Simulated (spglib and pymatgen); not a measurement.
TePIr: orthorhombic, a = 6.1061 Å, b = 6.1101 Å, c = 12.3722 Å, α = 90.00°, β = 90.00°, γ = 90.00°.

Problem. Give the spacings of the planes (-2 3 2) and (230) and the angle between them.

Solution. d(-2 3 2) = 1.634 Å, d(230) = 1.694 Å, angle between normals 68.3°; both lie in the zone [-3 2 -6].

Problem. Compute d for (-1 -2 3) and (102) and their interplanar angle.

Solution. d(-1 -2 3) = 2.278 Å, d(102) = 4.346 Å, angle between normals 83.0°; both lie in the zone [-4 5 2].

Problem. Compute d for (3 -1 3) and (1 1 -2) and their interplanar angle.

Solution. d(3 -1 3) = 1.749 Å, d(1 1 -2) = 3.541 Å, angle between normals 84.9°; both lie in the zone [-1 9 4].

The structure is the DFT-relaxed one (GGA, GGA+U or r2SCAN) of Materials Project entry mp-1191625. By spglib and pymatgen, symprec 0.01 Å.
